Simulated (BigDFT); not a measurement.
## Shapes of the cluster Ag4

Shape R0:
```xyz
4

Ag    -1.4065     0.0000     0.0000
Ag     1.4065     0.0000     0.0000
Ag     0.0000     2.4361     0.0000
Ag     0.0000    -2.4361     0.0000
```
Charge 0, spin multiplicity 1.

Shape R1:
```xyz
4

Ag    -1.4065    -1.4065     0.0000
Ag     1.4065    -1.4065     0.0000
Ag     1.4065     1.4065     0.0000
Ag    -1.4065     1.4065     0.0000
```
Charge 0, spin multiplicity 1.

Level of theory: PBE, Daubechies wavelet basis, HGH (Krack) norm-conserving potentials made for PBE, isolated boundary conditions in BigDFT 1.9.6.

Settings: basis = Daubechies wavelets; dft.hgrids = 0.405 bohr; dft.rmult = 5 8; dft.ixc = 11; potentials = built-in HGH-K PBE; boundary_conditions = free; dft.gnrm_cv = 1e-04; dft.itermax = 80; dft.idsx = 6; dft.nrepmax = 3.

All shapes were built by hand and run with multiplicity 1; other spin states were not tried here.

```
run  starting shape  energy as built, from R0 (eV)  energy after relaxing, from R0 as built (eV)  mean nearest distance as built (Å)  after relaxing (Å)  highest occupied level after relaxing (eV)
---  --------------  -----------------------------  --------------------------------------------  ----------------------------------  ------------------  ------------------------------------------
R0          rhombus                           0.00                                         -0.11                                2.81                2.68                                       -4.40
R1           square                           1.19                                         -0.11                                2.81                2.67                                       -4.40
```

After relaxing, R1 is lowest, 0.00 eV under R0; as built the lowest was R0. The two lowest end within 0.02 eV and may be one structure. A relaxation from a symmetric start can stop at a saddle point.

A coarse multiplier of 5 cuts the tails of heavy atoms' orbitals, which raises levels and moves dipoles.
